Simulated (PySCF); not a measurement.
Gas-phase reaction: 2 TiCl₄.NH₃ + 3 O = 2 TiCl₄ + 2 N + 3 H₂O

Computed with PySCF and rigid-rotor harmonic-oscillator thermochemistry at 1 bar. † marks an energy on the PBE0/def2-TZVP geometry and frequencies; other levels use their own. Open shells (unrestricted): O (multiplicity 3), N (multiplicity 4); the rest are closed-shell singlets. Spin-orbit splitting is ignored; it lowers the true energy and changes the entropy of O. Adducts (TiCl₄.NH₃) have no counterpoise correction, and HF, PBE, BLYP, B3LYP and PBE0 lack dispersion. TiCl₄.NH₃: computed as isolated molecules; such fragments, hydroxides, amides, oligomers or adducts are transient or little studied in the gas.

| level | ΔH°(298 K), kJ |
|---|---|
| PBE/def2-SVP | -221 |
| PBE0/def2-QZVP† | ? |
| PBE0/def2-TZVP | -250 |
| LDA/def2-TZVP† | ? |
| ωB97X-V/def2-TZVP† | -241 |

Q: Fill in the missing entries.

A: 
- PBE0/def2-QZVP†, ΔH°(298 K), kJ: -276
- LDA/def2-TZVP†, ΔH°(298 K), kJ: -326
